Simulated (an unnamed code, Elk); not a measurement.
# How far do independent atoms describe BaInSn?

Structure refinements treat a crystal as free atoms side by side. For a made-up structure of BaInSn (cell and positions from a PBE relaxation) the runs below show what the calculated density changes in F(hkl).

Method: DFT, PBE, all-electron APW+lo, Dirac cores, scalar-relativistic bands, static density, no spin, in Elk 11.2.3 (patched build).

This account leaves out most program logs.

The structure was built from a prototype and need not be the compound's stable phase.

### 1. Starting point

Symmetry: P3m1, No. 156, trigonal system. The conventional cell has a = 4.903 Å, b = 4.903 Å, c = 5.215 Å, α = 90.00°, β = 90.00°, γ = 120.00°. Ba has 3 In at 3.60 Å and 3 Sn at 3.62 Å nearest. Sn has 3 In at 2.92 Å and 3 Ba at 3.62 Å nearest. In has 3 Sn at 2.92 Å and 3 Ba at 3.60 Å nearest. Farther neighbours are not listed.

### 2. Ground state and structure factors

An all-electron density is needed, since X-rays see the cores too. Task 0 finds the density and task 195 Fourier-transforms it; tshift is off so that phases refer to the origin typed.

elk.in

```
tasks
  0
  195

xctype
  20

spinpol
  .false.

rgkmax
  7.0

gmaxvr
  14.0

lmaxo
  7

lmaxapw
  8

swidth
  0.002

tshift
  .false.

ramdisk
  .false.

hmaxvr
  5.5

maxscl
  120

epspot
  1e-06

sppath
  './'

avec
  9.26538211490 0.00000000000 0.00000000000
  -4.63269105745 8.02405628727 0.00000000000
  0.00000000000 0.00000000000 9.85563143997

atoms
  3
  'Ba.in'
  1
  -0.0000000000 -0.0000000000 0.9980587274   0.000000 0.000000 0.000000
  'Sn.in'
  1
  0.6666666667 0.3333333333 0.4294172557   0.000000 0.000000 0.000000
  'In.in'
  1
  0.3333333333 0.6666666667 0.5706240169   0.000000 0.000000 0.000000

ngridk
  5 5 5
```

Started as:

```sh
$ OMP_NUM_THREADS=4 elk
```

Run time: 54 s. Hardware: 4 threads of Arm Neoverse N1, shared host; peak memory 0.19 GiB.

SFACRHO.OUT:

```text

h k l indices transformed by vhmat matrix:
   1.000000000       0.000000000       0.000000000    
   0.000000000       1.000000000       0.000000000    
   0.000000000       0.000000000       1.000000000    

      h      k      l  multipl.   |H|            Re(F)            Im(F)           |F|

      0      0      0      1   0.0000000       155.00000      0.14367035E-16   155.00000    
      0      0      1      1  0.63752235      -31.993653     -0.27397401       31.994826    
      0      0     -1      1  0.63752235      -31.993653      0.27397401       31.994826    
      0      1      0      3  0.78304352       5.0229381      0.72224218       5.0745976    
      0     -1      0      3  0.78304352       5.0229381     -0.72224218       5.0745976    
     -1      0     -1      3   1.0097484       118.40677      0.14201503       118.40685    
      1      0     -1      3   1.0097484       54.557129       1.3276180       54.573280    
      0      1      1      3   1.0097484       54.557129      -1.3276180       54.573280    
     -1      1      1      3   1.0097484       118.40677     -0.14201503       118.40685    
      0      0      2      1   1.2750447       95.991909      -1.5986392       96.005220    
      0      0     -2      1   1.2750447       95.991909       1.5986392       96.005220    
     -1     -1      0      6   1.3562712       123.56903     -0.15204490E-13   123.56903    
      0     -1     -2      3   1.4962941       70.368142      0.41330512       70.369355    
      1     -1     -2      3   1.4962941      -32.881266       1.1702088       32.902082    
     -1      0      2      3   1.4962941       70.368142     -0.41330512       70.369355    
     -1      1      2      3   1.4962941      -32.881266      -1.1702088       32.902082    
      1     -2     -1      6   1.4986348      -26.330322      0.23567359       26.331377    
      2     -1      1      6   1.4986348      -26.330322     -0.23567359       26.331377
```

Elk indexes on the primitive cell of elk.in and gives |H| = 4π sin θ/λ in inverse bohr. Below, one row stands for each form hkl of the conventional cell (m members, Friedel mates merged), F is for one primitive cell and the density is static (no thermal factor). Free-atom factors are Waasmaier and Kirfel's, and R is Σm||F|−|F'||/Σm|F|.

```tsv
hkl	m	sin θ/λ (Å⁻¹)	abs F, DFT	neutral atoms	diff.	abs of complex diff.
001	2	0.096	31.995	32.041	-0.046	0.047
100	6	0.118	5.075	5.088	-0.014	0.052
101	6	0.152	118.407	118.268	+0.139	0.143
011	6	0.152	54.573	54.582	-0.009	0.047
002	2	0.192	96.005	96.228	-0.222	0.222
110	6	0.204	123.569	123.815	-0.246	0.246
012	6	0.225	70.369	70.381	-0.011	0.012
102	6	0.225	32.902	33.111	-0.209	0.209
111	12	0.225	26.331	26.593	-0.262	0.262
200	6	0.235	4.637	4.443	+0.194	0.194
021	6	0.254	101.710	101.910	-0.200	0.200
201	6	0.254	47.005	47.094	-0.089	0.090
112	12	0.280	84.443	84.517	-0.074	0.075
003	2	0.288	22.558	22.582	-0.023	0.024
202	6	0.304	62.769	62.734	+0.035	0.035
022	6	0.304	29.157	29.228	-0.072	0.072
103	6	0.311	102.965	103.037	-0.072	0.072
013	6	0.311	11.073	11.105	-0.031	0.031
```

### 3. The highest occupied states alone

An energy window below the Fermi level keeps the highest occupied states, to see at which angles they scatter; shallow core shells can lie inside it and anion s states outside. No new self-consistency is needed.

Edit elk.in of step 2 so:

```diff
@@ -1,3 +1,2 @@
 tasks
-  0
   195
@@ -40,2 +39,5 @@
 
+wsfac
+  -0.248470 0.492520
+
 sppath
```

Started as:

```sh
$ OMP_NUM_THREADS=4 elk
```

Wall time 22 s (4 threads); peak memory 0.16 GiB; 26 s of CPU time.

States within 12 eV below the Fermi level hold 9.00 electrons; any levels below the window count with the cores. Their amplitudes can exceed the total, where window and core parts have opposite phase:

```tsv
hkl	sin θ/λ (Å⁻¹)	abs F, window	abs F, all
001	0.096	2.983	31.995
100	0.118	1.373	5.075
101	0.152	1.310	118.407
011	0.152	0.317	54.573
002	0.192	0.131	96.005
110	0.204	0.137	123.569
012	0.225	0.088	70.369
102	0.225	0.164	32.902
111	0.225	0.209	26.331
200	0.235	0.214	4.637
```

### 4. Another functional

The difference from free atoms is small, so it is set against the change that LDA (Perdew-Wang) makes.

Edit elk.in of step 3 so:

```diff
@@ -1,2 +1,3 @@
 tasks
+  0
   195
@@ -4,3 +5,3 @@
 xctype
-  20
+  3
 
@@ -39,5 +40,2 @@
 
-wsfac
-  -0.248470 0.492520
-
 sppath
```

Started as:

```sh
$ OMP_NUM_THREADS=4 elk
```

It took 34 s on 4 threads; peak memory 0.16 GiB.

Against the first run R = 0.03 %; the largest change is -0.040 at 022.

### 5. Basis size

A smaller basis shows how fast F responds to it; the change is likely larger than the basis error of the first run, but doesn't show convergence.

Edit elk.in of step 4 so:

```diff
@@ -5,3 +5,3 @@
 xctype
-  3
+  20
 
@@ -11,3 +11,3 @@
 rgkmax
-  7.0
+  5.5
```

Started as:

```sh
$ OMP_NUM_THREADS=4 elk
```

Run time: 46 s. Hardware: 4 threads; peak memory 0.21 GiB; 1.9 min of CPU time.

Against the first run R = 0.02 %; the largest change is +0.067 at 103.

### 6. A coarser k-mesh

About half the k-points along each axis test the sampling.

Edit elk.in of step 5 so:

```diff
@@ -11,3 +11,3 @@
 rgkmax
-  5.5
+  7.0
 
@@ -61,2 +61,2 @@
 ngridk
-  5 5 5
+  2 2 2
```

Started as:

```sh
$ OMP_NUM_THREADS=4 elk
```

Wall time 31 s (4 threads); peak memory 0.19 GiB.

Against the first run R = 0.01 %; the largest change is +0.087 at 002.

### 7. Settings against the effect

```tsv
run	R against the first run (%)	R against neutral atoms, low angle (%)	wall time
PBE, rgkmax 7	0.00	0.23	54 s
LDA (Perdew-Wang)	0.03	0.24	34 s
rgkmax 5.5	0.02	0.20	46 s
k-mesh 2×2×2	0.01	0.25	31 s
```

### 8. Outcome

- R against neutral atoms, sin θ/λ < 0.3 Å⁻¹: 0.23 %
- R against neutral atoms, 0.3 to 0.71 Å⁻¹: 0.12 %

**Reading.** Independent neutral atoms miss the calculated amplitudes by R = 0.23 % below 0.3 Å⁻¹ and 0.12 % from there to 0.71 Å⁻¹; by shells, 0.19 % below 0.15 Å⁻¹ (2 forms), 0.23 % 0.15 to 0.3 (12 forms), 0.06 % 0.3 to 0.45 (28 forms), 0.14 % above 0.45 (107 forms). Bonding, aspherical density and the tables' own atoms all enter these figures, and the runs don't part them. The largest change of an amplitude is -0.26 electrons, at 111. R counts amplitudes alone; phases shift too. The window's part falls from 9.0 electrons at the origin to at most 0.15 between 0.45 and 0.71 Å⁻¹. Below 0.3 Å⁻¹ the changes that finished (LDA (Perdew-Wang), rgkmax 5.5 and k-mesh 2×2×2) move F by R = 0.05 % at most, against the 0.23 % that separates it from free atoms. A single amplitude moves by up to 0.09 electrons, against 0.26 for the largest difference from free atoms. Part of the difference isn't bonding: the tables are fits to free atoms and ions calculated by other methods than this functional. Thermal motion, anomalous dispersion and extinction are left out.

[Logs are printed without paths, hosts, clocks, repeated set-up lines and the standing remarks that a program may print on its own settings, such as how far it seeks lower states.]

[Hosts, paths, dates, database ids (printed as entryN), source tags and the programs' standing remarks are cut or masked in the printed files.]
